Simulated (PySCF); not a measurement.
SMILES C[C]([Be][OH])(C)C (GFN2-xTB optimised geometry):

```
16

Be     0.564     0.022     0.000
C     -1.187     0.035     0.004
C     -1.782    -1.295    -0.485
C     -1.754     0.285     1.411
C     -1.752     1.138    -0.906
H     -2.874    -1.253    -0.473
H     -1.471    -2.121     0.151
H     -1.465    -1.515    -1.502
H     -1.441    -0.494     2.103
H     -1.416     1.242     1.805
H     -2.846     0.297     1.388
H     -1.415     2.121    -0.585
H     -1.437     0.993    -1.937
H     -2.844     1.131    -0.882
O      1.932     0.022     0.000
H      2.874     0.022    -0.001
```

Level of theory: PySCF with PBE0/def2-TZVP.

Task: What are the frontier orbital energies and the dipole moment?

Result: HOMO-2 -8.73 eV, HOMO-1 -8.73 eV, HOMO -7.10 eV, LUMO -0.08 eV, LUMO+1 1.11 eV; dipole moment 1.74 D.

Meta-Löwdin charges at PBE0/def2-TZVP: Be1 1.31, C2 -0.42, C3 -0.35, C4 -0.35, C5 -0.35, H6 0.10, H7 0.10, H8 0.10, H9 0.10, H10 0.10, H11 0.10, H12 0.10, H13 0.10, H14 0.10, O15 -1.14, H16 0.38.
